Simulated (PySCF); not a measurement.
Gas-phase reaction: GeH2 + H2O + 3 O → Ge(OH)4

Computed with PySCF and rigid-rotor harmonic-oscillator thermochemistry at 1 bar. † marks an energy on the PBE0/def2-TZVP geometry and frequencies. MP2 freezes the core. Open shells (unrestricted): O (multiplicity 3); the rest are closed-shell singlets. Spin-orbit splitting is ignored; it lowers the true energy and changes the entropy of O. B3LYP is the form with VWN-RPA correlation. Ge: all electrons, no relativistic terms. GeH2, Ge(OH)4: computed as isolated molecules; such fragments, hydroxides, amides, oligomers or adducts are transient or little studied in the gas. MP2 isn't extrapolated to the basis-set limit.

```tsv
level	ΔH°(298 K), kJ
B3LYP/def2-TZVP†	-1684
BLYP/def2-TZVP†	-1704
HF/def2-TZVP†	-1089
MP2/def2-SVP†	-1732
MP2/def2-TZVPP†	[?]
PBE/def2-TZVP†	[?]
r2SCAN/def2-TZVP†	[?]
ωB97M-V/def2-TZVP†	-1749
ωB97X-V/def2-TZVP†	[?]
```

**Question.** Some entries are withheld; supply them.

**Answer.** 
- MP2/def2-TZVPP†, ΔH°(298 K), kJ: -1858
- PBE/def2-TZVP†, ΔH°(298 K), kJ: -1803
- r2SCAN/def2-TZVP†, ΔH°(298 K), kJ: -1771
- ωB97X-V/def2-TZVP†, ΔH°(298 K), kJ: -1758
